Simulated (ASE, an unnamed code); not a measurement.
A thermal frame of Mg (hcp), cell Mg64, begun in the crystal structure [in the CHGNet run: it stayed crystalline; mean temperature 298 K (target 300 K); density 1.72 g/cm³], from MD with the machine-learned potential CHGNet 0.3.0 in ASE at 300 K. The numbers are results of PBE (plane waves, PAW; the unnamed code), not measurements.

```yaml
plane_wave_cutoff: 420 eV
k-points: one point, (1/4, 1/4, 1/4)
Fermi-Dirac width: 0.086 eV
spin: not polarised; no spin-orbit coupling
```

A check of the k-sampling: on the last frame of the same run a denser mesh moved the PBE forces by 0.020 eV/Å rms, the static pressure by -0.02 GPa and the free energy by -10 meV/atom. CHGNet's forces on these frames are only 0.68 times the DFT ones, so the atoms are displaced more than DFT's own dynamics would at this temperature.

```
CELL_PARAMETERS angstrom
     12.87421     0.00000     0.00000
      0.00000    11.15064     0.00000
      0.00000     0.00000    10.45973
ATOMIC_POSITIONS crystal
  Mg 0.12725 0.10225 0.37150
  Mg 0.97531 0.18667 0.11505
  Mg 0.97186 0.36421 0.39061
  Mg 0.09136 0.43659 0.10770
  Mg 0.10238 0.10903 0.86547
  Mg 0.98377 0.20784 0.61515
  Mg 0.96468 0.36101 0.88871
  Mg 0.09385 0.44936 0.62454
  Mg 0.10877 0.59260 0.37841
  Mg 0.97466 0.70187 0.15394
  Mg 0.00384 0.86798 0.38501
  Mg 0.11464 0.93473 0.14441
  Mg 0.08898 0.61437 0.86164
  Mg 0.97564 0.69503 0.61940
  Mg 0.96115 0.86188 0.88900
  Mg 0.11630 0.94709 0.61796
  Mg 0.36238 0.11063 0.36202
  Mg 0.22185 0.17536 0.12006
  Mg 0.21224 0.35083 0.35791
  Mg 0.32045 0.44138 0.10964
  Mg 0.32868 0.11901 0.88106
  Mg 0.21934 0.21061 0.61977
  Mg 0.22388 0.35864 0.86284
  Mg 0.34594 0.45284 0.61036
  Mg 0.34799 0.59521 0.32895
  Mg 0.20650 0.69524 0.12014
  Mg 0.24448 0.84885 0.37401
  Mg 0.34621 0.93488 0.12217
  Mg 0.33909 0.63196 0.87147
  Mg 0.21473 0.68591 0.60738
  Mg 0.20679 0.86675 0.88029
  Mg 0.34572 0.94950 0.63009
  Mg 0.61279 0.10211 0.36997
  Mg 0.49359 0.19919 0.11275
  Mg 0.48116 0.34754 0.33967
  Mg 0.60133 0.44795 0.10865
  Mg 0.58934 0.09251 0.83981
  Mg 0.48068 0.19967 0.61852
  Mg 0.47086 0.36997 0.86964
  Mg 0.60254 0.43893 0.60254
  Mg 0.59558 0.59551 0.37094
  Mg 0.47716 0.68335 0.11153
  Mg 0.48097 0.85545 0.35140
  Mg 0.59980 0.93369 0.09698
  Mg 0.59283 0.60598 0.85689
  Mg 0.46549 0.68328 0.61372
  Mg 0.45428 0.86378 0.87061
  Mg 0.59060 0.92355 0.60591
  Mg 0.87463 0.10004 0.38444
  Mg 0.74849 0.17499 0.13363
  Mg 0.71934 0.32675 0.35545
  Mg 0.83447 0.42244 0.13649
  Mg 0.87010 0.10696 0.87444
  Mg 0.73262 0.17282 0.62094
  Mg 0.72721 0.35023 0.85094
  Mg 0.83074 0.44175 0.61207
  Mg 0.83969 0.58292 0.37197
  Mg 0.71554 0.68305 0.13996
  Mg 0.72591 0.84185 0.37412
  Mg 0.85689 0.94467 0.15085
  Mg 0.84275 0.61033 0.89640
  Mg 0.74051 0.69706 0.63782
  Mg 0.72757 0.84076 0.88935
  Mg 0.88026 0.93903 0.64859
```

**Question.** Give the forces on atoms 7, 18, 53, 55, 56, 62 (eV/Å), the static pressure (no kinetic part).

**Answer.** 
```json
[
 {"atom": "Mg7", "Fx Fy Fz": "0.091 0.018 -0.482"},
 {"atom": "Mg18", "Fx Fy Fz": "0.065 0.466 -0.009"},
 {"atom": "Mg53", "Fx Fy Fz": "-0.658 0.075 -0.046"},
 {"atom": "Mg55", "Fx Fy Fz": "-0.292 -0.045 0.407"},
 {"atom": "Mg56", "Fx Fy Fz": "0.501 -0.070 0.271"},
 {"atom": "Mg62", "Fx Fy Fz": "-0.376 -0.086 -0.275"}
]
```
- static pressure (no kinetic part) = 0.15 GPa
